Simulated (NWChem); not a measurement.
```
                SMILES    formula  geometry optimised at
-  -------------------  ---------  ---------------------
A       O[Si]1(Cl)OCO1  CH3ClO3Si    PBE-D3(BJ)/def2-SVP
B        [I][Mg][SiH3]    MgSiH3I          PBE0/def2-SVP
C               [AsH3]       AsH3  PBE0-D3(BJ)/def2-TZVP
D  [NH2][Al]([OH])[Br]   AlNH3OBr          PBE0/def2-SVP
```

Rank by lowest singlet excitation energy, lowest first, as NWChem gives it at Hartree-Fock/def2-SVP, CIS; def2 core potentials past Kr. Flexible species stand in one conformer each, which need not be the lowest.

B (5.74 eV), D (7.39 eV), C (7.98 eV), A (10.16 eV)
